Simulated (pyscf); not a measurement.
Four-centre exchange: O=Mo(=O)(SiH₃)–Cl + HS–SH → O=Mo(=O)(SiH₃)–S–SH + HCl

Gas phase, singlet surface, charge 0. Bonds broken: Mo1–Cl2, S9–H11. Bonds formed: Mo1–S9, Cl2–H11. PySCF, gas phase, ωB97X-D3(BJ)/def2-SVP geometries.

Transition state (Å):

```xyz
12

Mo    -0.9030    -0.7773     0.2684
Cl    -2.9338     0.6377     1.2147
O      0.6308    -1.3959     0.0110
O     -2.0058    -1.8790    -0.3314
Si    -0.8008     0.7513    -1.7559
H     -1.8083     1.8388    -1.5939
H      0.5569     1.3583    -1.8534
H     -1.0897    -0.0293    -2.9906
S     -0.0080     1.4606     1.4845
S     -0.2771    -0.2115     2.7140
H     -1.6004     1.4731     1.4377
H      0.9939    -0.6644     2.6274
```

One imaginary mode, 716i cm⁻¹; descent along it reached the two sides named, in the forms told below.

```csv
bond,change,reactant side (Å),saddle,product side
Mo1–Cl2,breaks,2.357,2.6,3.9
S9–H11,breaks,1.354,1.593,2.6
Mo1–S9,forms,3.8,2.7,2.420
Cl2–H11,forms,2.447,1.589,1.288
```

Electronic energies relative to the separated reactants (kcal/mol):

```json
[
 {"level": "ωB97X-D3(BJ)/def2-TZVP", "barrier": "1.9", "reaction energy": "-8.5", "reverse barrier": "10.3"},
 {"level": "PBE/def2-TZVP", "barrier": "8.2", "reaction energy": "-2.6", "reverse barrier": "10.7"},
 {"level": "r²SCAN/def2-TZVP", "barrier": "6.9", "reaction energy": "-2.8", "reverse barrier": "9.7"},
 {"level": "B3LYP-D3(BJ)/def2-TZVP", "barrier": "8.3", "reaction energy": "-2.5", "reverse barrier": "10.8"},
 {"level": "PBE0-D3(BJ)/def2-TZVP", "barrier": "5.3", "reaction energy": "-4.9", "reverse barrier": "10.1"},
 {"level": "M06-2X/def2-TZVP", "barrier": "11.2", "reaction energy": "-1.5", "reverse barrier": "12.7"},
 {"level": "ωB97M-D3(BJ)/def2-TZVP", "barrier": "11.5", "reaction energy": "-2.2", "reverse barrier": "13.7"},
 {"level": "HF/def2-TZVP", "barrier": "40.8", "reaction energy": "+9.1", "reverse barrier": "31.7"}
]
```

With ωB97M-D3(BJ)/def2-TZVP energies and thermal terms (ideal gas, 1 atm, RRHO with modes under 100 cm⁻¹ raised to 100, one conformer, R ln 2 for chiral ones without a mode under 150 cm⁻¹), in kcal/mol:

| T (K) | ΔH‡ | ΔG‡ | ΔH | ΔG |
|---|---|---|---|---|
| 298 | 10.3 | 24.2 | -2.1 | +1.1 |
| 600 | 10.9 | 38.1 | -1.6 | +4.0 |
| 900 | 11.7 | 51.6 | -1.2 | +6.8 |
| 1200 | 12.6 | 64.7 | -0.9 | +9.4 |

On the reactant side the descent ends in an adduct with a Mo–S contact (not fully relaxed), 11.1 kcal/mol under the separated species and 13.0 kcal/mol under the saddle at ωB97X-D3(BJ)/def2-TZVP. On the product side the descent ends in an adduct with a Mo–S contact, 3.4 kcal/mol under the separated species and 13.7 kcal/mol under the saddle at ωB97X-D3(BJ)/def2-TZVP. O=Mo(=O)(SiH₃)–S–SH is closed by a dative Mo–S contact. One saddle was located; it need not be the lowest between these sides. Elements past Kr carry the def2 core potentials, without spin-orbit coupling.
